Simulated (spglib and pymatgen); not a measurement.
**Ag$_{2}$CO$_{3}$ structure problem**

A powder of Ag2CO3 is trigonal.

Simulated powder pattern, Cu Kα, λ = 1.54184 Å (kinematic, ideal powder, no thermal factors, no anomalous dispersion; the 18 strongest lines at most, above 1 %, up to 2θ = 90°):

| 2θ (°) | I/Imax (%) |
|---|---|
| 19.12 | 40 |
| 32.96 | 6.6 |
| 33.44 | 70 |
| 35.30 | 100 |
| 38.81 | 12 |
| 43.22 | 11 |
| 49.41 | 34 |
| 51.81 | 5.8 |
| 52.14 | 10.0 |
| 59.78 | 11 |
| 60.99 | 27 |
| 64.52 | 7.9 |
| 70.26 | 4.6 |
| 71.35 | 12 |
| 74.66 | 4.1 |
| 81.15 | 9.8 |
| 84.32 | 5.7 |
| 86.19 | 4.0 |

**Question.** Assign Miller indices and find the cell.

**Answer.** Centring P, a = b = 9.2817 Å, c = 6.0789 Å, α = β = 90.00°, γ = 120.00°. Lines: 19.12° (1 1 -2 0), 32.96° (3 -1 -2 1)+(2 1 -3 1), 33.44° (3 0 -3 0), 35.30° (2 -1 -1 2)+(1 1 -2 2), 38.81° (2 2 -4 0), 43.22° (4 -1 -3 1)+(3 1 -4 1), 49.41° (2 2 -4 2)+(4 -2 -2 2), 51.81° (3 2 -5 1)+(5 -2 -3 1), 52.14° (4 1 -5 0), 59.78° (3 3 -6 0), 60.99° (5 -1 -4 2)+(4 1 -5 2), 64.52° (1 1 -2 4)+(2 -1 -1 4), 70.26° (6 0 -6 0), 71.35° (3 0 -3 4), 74.66° (4 -2 -2 4)+(2 2 -4 4), 81.15° (5 2 -7 2)+(7 -2 -5 2), 84.32° (4 1 -5 4)+(5 -1 -4 4), 86.19° (5 3 -8 1)+(7 0 -7 1). The structure behind the pattern has space group P31c (No. 159); the lines alone need not fix it.

Structure: Materials Project mp-560717, relaxed with DFT. By spglib and pymatgen, symprec 0.01 Å.
